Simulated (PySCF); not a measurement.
# Computed properties of CH6BNO, SMILES NBOC

B(H)(OMe)(NH2) (CH6BNO), SMILES COBN. Geometry: B3LYP-D3(BJ)/def2-SVP. The values are those of a single conformer. All values are computed for the isolated molecule unless a solvent is named; none is compared with measurement here.

**Structure.** The optimised structure has Cs symmetry. All 24 harmonic modes at B3LYP-D3(BJ)/def2-SVP (PySCF) are real, so it is a minimum. With heavy atoms numbered as in [BH:1]([O:3][CH3:4])[NH2:8], the shortest bond between them is B1–O3 at 1.367 Å and the longest B1–N8 at 1.408 Å.

**Vibrations.** The strongest infrared lines (harmonic, unscaled, degenerate partners summed) lie at 1404 cm⁻¹ (276 km/mol, H 43 %, B 38 %, O 10 %, C 8 %), 1599 cm⁻¹ (208 km/mol, H 68 %, N 19 %, B 12 %), 2605 cm⁻¹ (179 km/mol, H 91 %, B 9 %). The softest mode is at 135 cm⁻¹ and the zero-point energy is 51.7 kcal/mol.

**Electronic structure.** M06-2X/def2-TZVP (PySCF) places the frontier levels at -9.25 and 1.43 eV, a gap of 10.68 eV, and gives a dipole moment of 2.53 D and a mean polarisability of 38.5 bohr³.

**Excitations.** TDA-B3LYP/def2-SVPD (PySCF) has S1 at 6.71 eV (185 nm, f = 0.043, weak); the most intense of the 10 singlets computed lies at 8.13 eV (f = 0.13). T1 (TDA) is at 6.48 eV, 0.23 eV under S1. No vertical singlet excitation falls in the visible range (under 3.1 eV).

**NMR.** GIAO shifts at PBE0/pcSseg-1 (PySCF) (non-relativistic, atoms alike by connectivity averaged): ¹³C at 52.6 ppm against TMS; ¹H from 2.9 to 4.5 ppm against TMS; ¹¹B at 14.2 ppm against BF3.
